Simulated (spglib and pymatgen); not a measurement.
## RbNd(PO$_{3}$)$_{4}$ in C2/c

Space group C2/c (No. 15); a = 8.0663 Å, b = 13.0922 Å, c = 10.8216 Å, α = γ = 90.00°, β = 111.14°

```json
[
 {"atom": "Rb", "site": "4e", "symmetry": "2", "x": "0.0000", "y": "0.6925", "z": "0.2500"},
 {"atom": "Nd", "site": "4e", "symmetry": "2", "x": "0.0000", "y": "0.3772", "z": "0.2500"},
 {"atom": "P", "site": "8f", "symmetry": "1", "x": "0.2787", "y": "0.4732", "z": "0.0495"},
 {"atom": "P", "site": "8f", "symmetry": "1", "x": "0.0437", "y": "0.1631", "z": "0.4890"},
 {"atom": "O", "site": "8f", "symmetry": "1", "x": "0.3476", "y": "0.0116", "z": "0.0906"},
 {"atom": "O", "site": "8f", "symmetry": "1", "x": "0.2106", "y": "0.4591", "z": "0.1593"},
 {"atom": "O", "site": "8f", "symmetry": "1", "x": "0.0768", "y": "0.0656", "z": "0.4102"},
 {"atom": "O", "site": "8f", "symmetry": "1", "x": "0.0529", "y": "0.2421", "z": "0.1119"},
 {"atom": "O", "site": "8f", "symmetry": "1", "x": "0.2933", "y": "0.3075", "z": "0.3956"},
 {"atom": "O", "site": "8f", "symmetry": "1", "x": "0.4030", "y": "0.3756", "z": "0.0551"}
]
```

Problem. Do the factor-group analysis of the Γ-point phonons.

Solution. Point group 2/m, 36 atoms in the primitive cell, 108 modes. Γ = 26Ag + 28Bg + 26Au + 28Bu. Acoustic: Au + 2Bu. IR active: 25Au + 26Bu. Raman active: 26Ag + 28Bg. Silent: none. (Labels as in phonopy's character tables, standard setting.)

Structure: Materials Project mp-17661, relaxed with DFT. By spglib and pymatgen, symprec 0.01 Å.
